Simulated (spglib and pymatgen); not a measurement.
Total pair distribution g(r) of the ideal crystal, all pairs weighted alike, broadened by a Gaussian of σ = 0.08 Å:

| r (Å) | g(r) |
|---|---|
| 2.9 | 0.00 |
| 3.0 | 0.12 |
| 3.1 | 0.98 |
| 3.2 | 1.94 |
| 3.3 | 2.54 |
| 3.4 | 3.90 |
| 3.5 | 4.39 |
| 3.6 | 2.79 |
| 3.7 | 0.67 |
| 3.8 | 0.16 |
| 3.9 | 1.11 |
| 4.0 | 2.49 |
| 4.1 | 2.24 |
| 4.2 | 1.24 |
| 4.3 | 0.87 |
| 4.4 | 0.76 |
| 4.5 | 0.23 |
| 4.6 | 0.33 |
| 4.7 | 0.32 |
| 4.8 | 0.07 |
| 4.9 | 0.04 |
| 5.0 | 0.35 |
| 5.1 | 0.67 |
| 5.2 | 0.51 |
| 5.3 | 0.62 |
| 5.4 | 0.30 |
| 5.5 | 0.18 |
| 5.6 | 0.79 |
| 5.7 | 1.14 |
| 5.8 | 0.82 |
| 5.9 | 0.79 |
| 6.0 | 0.96 |

Question: Which structure gives this pair distribution?
(A) La5Bi3Br, P6₃/mcm (No. 193), a = b = 9.8321 Å, c = 6.8591 Å, α = β = 90.00°, γ = 120.00°
(B) La4B4Br5, C2/m (No. 12), a = 18.3460 Å, b = 4.3084 Å, c = 19.5496 Å, α = γ = 90.00°, β = 116.30°
(C) La2B3Br, P-6m2 (No. 187), a = b = 7.8544 Å, c = 8.5480 Å, α = β = 90.00°, γ = 120.00°

Answer: A, La5Bi3Br, P6₃/mcm (No. 193), a = b = 9.8321 Å, c = 6.8591 Å, α = β = 90.00°, γ = 120.00°

Other candidates: La4B4Br5, DFT-relaxed, Materials Project mp-510357; La2B3Br, DFT-relaxed, Materials Project mp-568985.

The structure is the DFT-relaxed one (GGA, GGA+U or r2SCAN) of Materials Project entry mp-30212. Analysis: spglib and pymatgen, 0.01 Å.
